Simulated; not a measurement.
Unnamed-code run on Ca₃SbP (Pm-3m, 5 atoms in the cell): self-consistent single point.

Method: PBE0 (plane waves, PAW; the unnamed code).

```xyz
5
Lattice="5.2522 0.0000 0.0000 0.0000 5.2522 0.0000 0.0000 0.0000 5.2522" Properties=species:S:1:pos:R:3 pbc="T T T"
Ca     0.0000     2.6261     2.6261
Ca     2.6261     0.0000     2.6261
Ca     2.6261     2.6261     0.0000
Sb     0.0000     0.0000     0.0000
P      2.6261     2.6261     2.6261
```

Reference input (self-consistent single point, DFT, PBE0, plane waves, default PAW files): basis.ecutwfc = 420 eV; kpoints.mp_grid.grid = 3 3 3; hamiltonian.xc = pbe0; hamiltonian.pseudopotentials = {kind: paw}, with the files named one by one; scf.occupations.method = fixed. This run's input differs from it in these lines:

Input for the unnamed code:
```diff
@@ -13,3 +13,3 @@
 basis:
-  ecutwfc: 420.0
+  ecutwfc: 295.0
 kpoints:
```

The program printed (abridged):

```
   [... inner SCF lines left out ...]
SCF 1 stopped early in 5 iterations: F = -12695.343876 eV  dr2 = 3.38e-6
Functional: x = 0.75 pbe(κ = 0.804, μ = 0.2195149727645171) + 0.25 exact, c = pbe(β = 0.06672455060314922)
Exchange kernel: α = 0.2500, full range, Wigner–Seitz truncation, v(0) = 8508.7431 eV·Å³, q-mesh 3×3×3, nearest image of the exchange supercell L = 15.76 Å, …
SCF 2 stopped early in 6 iterations: F = -12702.926888 eV  dr2 = 1.25e-5
hybrid outer 1: dexx = +3.815e-2 eV, tail = 1.10e-4 eV
Exchange kernel: α = 0.2500, full range, Wigner–Seitz truncation, v(0) = 8508.7431 eV·Å³, q-mesh 3×3×3, nearest image of the exchange supercell L = 15.76 Å, …
SCF 3 converged in 6 iterations: F = -12702.927502 eV  dr2 = 5.81e-9
hybrid outer 2: dexx = +1.150e-5 eV, tail = 7.41e-8 eV, Δε = 3.87e-3 eV (about 1.02e-4 eV left of the loop's levels)
hybrid SCF converged: 2 outer / 12 inner (+5 warm-up), last move |dexx| = 1.15e-5 eV, tail = 7.41e-8 eV
Stability not checked (fock_operator)
Free energy (F): -12702.927503 eV
Frozen-core exchange: fock
Internal energy: -12702.927503 eV  (E = F + TS)
E sigma→0 (E₀):  -12702.927503 eV
Fermi energy:    6.650563 eV
--- Forces (eV/Å), atoms counted from 1 ---
  atom   1  Ca     0.00000000    -0.00000000     0.00000000
   [... zero for the other atoms too ...]
--- Stress (GPa, compression-positive) ---
        3.343456      -0.000000       0.000000
       -0.000000       3.343456       0.000000
        0.000000       0.000000       3.343456
  P = ⅓ Tr σ = 3.3435 GPa (33.435 kbar)
  The stress holds the Pulay correction. Without it, at fixed plane waves, as pw.x and ABINIT print it: P = 0.9975 GPa
```

The run converged, with 17 iterations in all over 3 SCF loops. Against the reference run the free energy rises by 43.9 meV/atom, the pressure hardly changes (3.35 to 3.34 GPa) and the gap on the mesh hardly changes (1.792 to 1.793 eV).

The starting cell comes from a database of computed structures (which also holds hypothetical and non-ambient phases and stackings), without a prior relaxation at this level. Its lattice was rescaled by a random factor within 2.5 % of one. Spin-orbit coupling is off. The unnamed code's pressure includes its estimate of the finite-basis (Pulay) stress. Without the estimate this run gives 1.00 GPa. The cutoff lies below the one recommended for these files.

Cost on one core of a shared machine: roughly 40 s.
